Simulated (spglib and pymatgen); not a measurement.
Film: Ti2SnC, P6₃/mmc (No. 194), a = b = 3.1702 Å, c = 13.6952 Å, α = β = 90.00°, γ = 120.00°.

Substrate: Ge, Fd-3m, origin choice 1 (No. 227), a = b = c = 5.6749 Å, α = β = γ = 90.00°; face (110).

Task: How well do low-index faces of Ti2SnC match Ge (110)? Give a small common cell within about 3 % in length and 1 % in angle.

Result: One answer among several that fit: lattice matching after Zur and McGill, cells up to 250 Å², about 3 % in length and 1 % in angle, strain as put on the film; geometry alone, chemistry at the interface ignored.

```csv
film face,film meshes,substrate meshes,area (Å²),side 1 (Å),side 2 (Å),angle (°),strain 1 (%),strain 2 (%)
(001),26,10,227.7,11.35,20.06,90.0,-0.7,+1.3
(100),none,–,–,–,–,–,–,–
(110),none,–,–,–,–,–,–,–
(101),none,–,–,–,–,–,–,–
```

Ge: Structure: Materials Project mp-32, relaxed with DFT.

Coordinates from mp-3871 of the Materials Project (computed, not measured). (spglib and pymatgen; tolerance 0.01 Å.)
